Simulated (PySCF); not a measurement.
PySCF input for C2H4F, SMILES [CH2]CF, multiplicity 2, TDA-M06-2X/def2-SVPD. Geometry: TPSSh-D3(BJ)/def2-TZVP. The isomer is the one that the SMILES or the coordinates give; other isomers of the formula were not compared.

```python
import numpy as np
from pyscf import gto, scf, dft, tdscf

mol = gto.M(
    atom='''
    C     1.22391053    0.09067896    0.22788367
    C    -0.22990541    0.30839244    0.36555112
    F    -0.93064507   -0.41085680   -0.61947372
    H     1.60066398   -0.90535185    0.03219761
    H     1.92536367    0.89726938    0.39695974
    H    -0.49854021    1.36268836    0.25544078
    H    -0.61571265   -0.05132299    1.33005668
    ''',
    basis='def2-SVPD',
    charge=0,
    spin=1,
    max_memory=1600,
    verbose=4,
)
mf = dft.UKS(mol, xc='m06-2x').density_fit(auxbasis='def2-universal-jkfit')
mf.grids.level = 4
mf.conv_tol = 1e-9
mf.max_cycle = 100
mf.kernel()
fine, coarse = mf.grids, dft.Grids(mol).set(level=1).build(with_non0tab=True)
for _ in range(3):  # follow internal instabilities
    mf.grids = coarse
    mo, _, stable, _ = mf.stability(return_status=True, nroots=4)
    mf.grids = fine
    if stable:
        break
    mf.kernel(mf.make_rdm1(mo, mf.mo_occ))
mf.grids = dft.Grids(mol).set(level=2).build(with_non0tab=True)  # coarser grid for the response kernel
td = tdscf.TDA(mf)
td.nstates = 10
td.conv_tol = 1e-4
td.positive_eig_threshold = 1e-6
td.kernel(x0=td.get_init_guess(mf, 15))
td.analyze()
```

It prints:

```
PySCF version 2.14.0

[INPUT] verbose = 4
[INPUT] num. atoms = 7
[INPUT] num. electrons = 25
[INPUT] charge = 0
[INPUT] spin (= nelec alpha-beta = 2S) = 1
[INPUT] symmetry False subgroup None
[INPUT] Mole.unit = angstrom
[INPUT] Symbol           X                Y                Z      unit          X                Y                Z       unit  Magmom
[INPUT]  1 C      1.223910530000   0.090678960000   0.227883670000 AA    2.312855702671   0.171358399660   0.430637724561 Bohr   0.0
[INPUT]  2 C     -0.229905410000   0.308392440000   0.365551120000 AA   -0.434458259456   0.582777250486   0.690791501328 Bohr   0.0
[INPUT]  3 F     -0.930645070000  -0.410856800000  -0.619473720000 AA   -1.758664301477  -0.776406828415  -1.170635672166 Bohr   0.0
[INPUT]  4 H      1.600663980000  -0.905351850000   0.032197610000 AA    3.024816539656  -1.710867042868   0.060844664766 Bohr   0.0
[INPUT]  5 H      1.925363670000   0.897269380000   0.396959740000 AA    3.638410026487   1.695593388158   0.750145191079 Bohr   0.0
[INPUT]  6 H     -0.498540210000   1.362688360000   0.255440780000 AA   -0.942104458983   2.575107793533   0.482713115245 Bohr   0.0
[INPUT]  7 H     -0.615712650000  -0.051322990000   1.330056680000 AA   -1.163528279930  -0.096986394994   2.513442855348 Bohr   0.0

nuclear repulsion = 72.0521774849382
number of shells = 41
number of NR pGTOs = 133
number of NR cGTOs = 95
basis = def2-SVPD
ecp = {}


[settings echo left out]
init E= -178.283370818445
  alpha nocc = 13  HOMO = -0.177769848905434  LUMO = 0.0305961576914213
  beta  nocc = 12  HOMO = -0.396411094818172  LUMO = -0.177769848905433

WARN: HOMO -0.177769848905434 >= LUMO -0.177769848905433

cycle= 1 E= -178.139916004842  delta_E= 0.143  |g|= 0.302  |ddm|= 2.11
  alpha nocc = 13  HOMO = -0.288398096822473  LUMO = 0.0250301268389004
  beta  nocc = 12  HOMO = -0.370818155008742  LUMO = -0.0595484854271886
  HOMO = -0.288398096822  LUMO = -0.0595484854272  gap/eV = 6.22732
cycle= 2 E= -178.138203956056  delta_E= 0.00171  |g|= 0.361  |ddm|= 0.543
  alpha nocc = 13  HOMO = -0.283185520022537  LUMO = 0.0308180208082236
  beta  nocc = 12  HOMO = -0.425694186722104  LUMO = -0.0478144901854449
  HOMO = -0.283185520023  LUMO = -0.0478144901854  gap/eV = 6.40477
cycle= 3 E= -178.180823189869  delta_E= -0.0426  |g|= 0.0258  |ddm|= 0.268
  alpha nocc = 13  HOMO = -0.2863580750866  LUMO = 0.0324319567385327
  beta  nocc = 12  HOMO = -0.420653114896683  LUMO = -0.0419063267554982
  HOMO = -0.286358075087  LUMO = -0.0419063267555  gap/eV = 6.65187
cycle= 4 E= -178.181372875716  delta_E= -0.00055  |g|= 0.0116  |ddm|= 0.0528
  alpha nocc = 13  HOMO = -0.286258235917003  LUMO = 0.0330529277332858
  beta  nocc = 12  HOMO = -0.423149639304797  LUMO = -0.0382095143893029
  HOMO = -0.286258235917  LUMO = -0.0382095143893  gap/eV = 6.74975
cycle= 5 E= -178.181487366312  delta_E= -0.000114  |g|= 0.00447  |ddm|= 0.0226
  alpha nocc = 13  HOMO = -0.287532667737105  LUMO = 0.0330737020190095
  beta  nocc = 12  HOMO = -0.422470089325545  LUMO = -0.0378847179364747
  HOMO = -0.287532667737  LUMO = -0.0378847179365  gap/eV = 6.79327
cycle= 6 E= -178.181507822465  delta_E= -2.05e-05  |g|= 0.00126  |ddm|= 0.00928
  alpha nocc = 13  HOMO = -0.287739839202808  LUMO = 0.0331385859488473
  beta  nocc = 12  HOMO = -0.422575391778492  LUMO = -0.0376284515671972
  HOMO = -0.287739839203  LUMO = -0.0376284515672  gap/eV = 6.80588
cycle= 7 E= -178.181510067853  delta_E= -2.25e-06  |g|= 0.000215  |ddm|= 0.00432
  alpha nocc = 13  HOMO = -0.287752006877858  LUMO = 0.0331734662497341
  beta  nocc = 12  HOMO = -0.422572129239984  LUMO = -0.0375902550471996
  HOMO = -0.287752006878  LUMO = -0.0375902550472  gap/eV = 6.80725
cycle= 8 E= -178.181510137975  delta_E= -7.01e-08  |g|= 4.95e-05  |ddm|= 0.000705
  alpha nocc = 13  HOMO = -0.287752993719941  LUMO = 0.0331771524353992
  beta  nocc = 12  HOMO = -0.422568965852562  LUMO = -0.0375922239280628
  HOMO = -0.28775299372  LUMO = -0.0375922239281  gap/eV = 6.80722
cycle= 9 E= -178.181510141605  delta_E= -3.63e-09  |g|= 1.38e-05  |ddm|= 0.00016
  alpha nocc = 13  HOMO = -0.287752051451807  LUMO = 0.033177672699201
  beta  nocc = 12  HOMO = -0.422567988499376  LUMO = -0.0375931435217463
  HOMO = -0.287752051452  LUMO = -0.0375931435217  gap/eV = 6.80717
cycle= 10 E= -178.181510141935  delta_E= -3.3e-10  |g|= 3.54e-06  |ddm|= 4.19e-05
  alpha nocc = 13  HOMO = -0.287752300708497  LUMO = 0.0331774895837711
  beta  nocc = 12  HOMO = -0.422567984117413  LUMO = -0.0375936995118917
  HOMO = -0.287752300708  LUMO = -0.0375936995119  gap/eV = 6.80716
Extra cycle  E= -178.181510141952  delta_E= -1.77e-11  |g|= 1.61e-06  |ddm|= 1e-05
converged SCF energy = -178.181510141952  <S^2> = 0.75526078  2S+1 = 2.0052539
tot grids = 25552
uhf_internal: lowest eigs of H = [0.44453028 0.45215163 0.46123875 0.50567866]
<class 'pyscf.df.df_jk.DFUKS'> wavefunction is stable in the internal stability analysis
tot grids = 55512
Overwritten attributes  positive_eig_threshold  of <class 'pyscf.tdscf.uks.TDA'>


******** <class 'pyscf.tdscf.uks.TDA'> for <class 'pyscf.df.df_jk.DFUKS'> ********
nstates = 10
deg_eia_thresh = 1.000e-03
wfnsym = None
conv_tol = 0.0001
eigh lindep = 1e-12
eigh level_shift = 0
eigh max_cycle = 100


Excitation energies (eV)
[6.03926828 6.11367182 6.27614766 6.87350201 7.31322697 7.49282806
 7.7658673  8.45449678 8.81961342 9.18926875]

** Excitation energies and oscillator strengths **
Excited State   1:      6.03927 eV    205.30 nm  f=0.0118
      13a ->   14a     -0.77825
      13a ->   15a     -0.19673
       9b ->   13b     -0.15316
      11b ->   13b     -0.52763
      12b ->   13b     -0.11715
Excited State   2:      6.11367 eV    202.80 nm  f=0.0052
      13a ->   14a      0.53220
      13a ->   15a      0.16123
       9b ->   13b     -0.18384
      11b ->   13b     -0.77751
Excited State   3:      6.27615 eV    197.55 nm  f=0.0030
       7b ->   13b     -0.11585
      10b ->   13b     -0.56069
      12b ->   13b      0.78722
Excited State   4:      6.87350 eV    180.38 nm  f=0.0121
      13a ->   14a     -0.21727
      13a ->   15a      0.88370
      13a ->   16a      0.19788
      13a ->   17a      0.14647
      13a ->   18a     -0.17604
      13a ->   21a      0.11663
      13a ->   22a      0.10907
      10b ->   13b      0.10457
Excited State   5:      7.31323 eV    169.53 nm  f=0.0045
      13a ->   14a      0.10774
      13a ->   15a     -0.30274
      13a ->   16a      0.56143
      13a ->   17a      0.31442
      13a ->   18a     -0.25836
      10b ->   13b      0.46782
      12b ->   13b      0.34727
Excited State   6:      7.49283 eV    165.47 nm  f=0.0123
      13a ->   16a      0.44973
      13a ->   17a      0.33425
      13a ->   18a     -0.20701
       7b ->   13b     -0.10584
      10b ->   13b     -0.60502
      12b ->   13b     -0.43040
Excited State   7:      7.76587 eV    159.65 nm  f=0.0299
      13a ->   16a     -0.51710
      13a ->   17a      0.75222
      13a ->   20a      0.33783
Excited State   8:      8.45450 eV    146.65 nm  f=0.0089
      13a ->   16a      0.15122
      13a ->   17a      0.17519
      13a ->   18a      0.72817
      13a ->   19a      0.56334
      13a ->   21a     -0.15509
      13a ->   23a     -0.15119
Excited State   9:      8.81961 eV    140.58 nm  f=0.0296
      13a ->   17a     -0.34559
      13a ->   18a     -0.37641
      13a ->   19a      0.52783
      13a ->   20a      0.53983
      13a ->   23a     -0.19941
      13a ->   24a      0.11810
       9b ->   13b     -0.20664
Excited State  10:      9.18927 eV    134.92 nm  f=0.0033
      13a ->   15a      0.11609
      13a ->   18a      0.11989
      13a ->   19a     -0.42261
      13a ->   20a      0.14531
      13a ->   21a     -0.48001
       6b ->   13b      0.10076
       9b ->   13b     -0.59824
      11b ->   13b      0.15463
      11b ->   14b     -0.11820
      11b ->   16b     -0.12115
      11b ->   17b     -0.14616

** Transition electric dipole moments (AU) **
state          X           Y           Z        Dip. S.      Osc.
  1         0.0976     -0.0189      0.2645      0.0799      0.0118
  2        -0.0551      0.0241     -0.1755      0.0344      0.0052
  3        -0.1037      0.0283      0.0890      0.0195      0.0030
  4         0.2017      0.1015     -0.1436      0.0716      0.0121
  5        -0.1239     -0.0467      0.0858      0.0249      0.0045
  6         0.2553     -0.0342     -0.0204      0.0668      0.0123
  7        -0.3788      0.1127      0.0267      0.1569      0.0299
  8        -0.1959      0.0343     -0.0600      0.0431      0.0089
  9         0.1728      0.0432     -0.3246      0.1371      0.0296
 10         0.0843      0.0872      0.0053      0.0147      0.0033

** Transition velocity dipole moments (imaginary part, AU) **
state          X           Y           Z        Dip. S.      Osc.
  1         0.0158     -0.0115      0.0999      0.0104      0.0311
  2        -0.0172      0.0077     -0.0371      0.0017      0.0051
  3        -0.0066      0.0045      0.0008      0.0001      0.0002
  4         0.0378      0.0334     -0.0638      0.0066      0.0175
  5        -0.0253     -0.0128      0.0295      0.0017      0.0042
  6         0.0361     -0.0246      0.0246      0.0025      0.0061
  7        -0.0804      0.0254      0.0006      0.0071      0.0166
  8        -0.0523      0.0063     -0.0086      0.0029      0.0061
  9         0.0554      0.0078     -0.0836      0.0101      0.0208
 10         0.0310      0.0235     -0.0143      0.0017      0.0034

** Transition magnetic dipole moments (imaginary part, AU) **
state          X           Y           Z
  1         0.1465      0.6880      0.3530
  2         0.1152      0.1210      0.0763
  3         0.6314      0.0380     -0.0118
  4         0.0990     -0.0609      0.0831
  5        -0.3493     -0.0235      0.0529
  6         0.5873     -0.4234      0.0001
  7        -0.1994      0.0287     -0.1560
  8         0.0715     -0.0666      0.0243
  9        -0.0079     -0.0291      0.0384
 10        -0.0904      0.3197     -0.3436
```

The run converged.

Cost: very roughly 2.6 core-minutes.
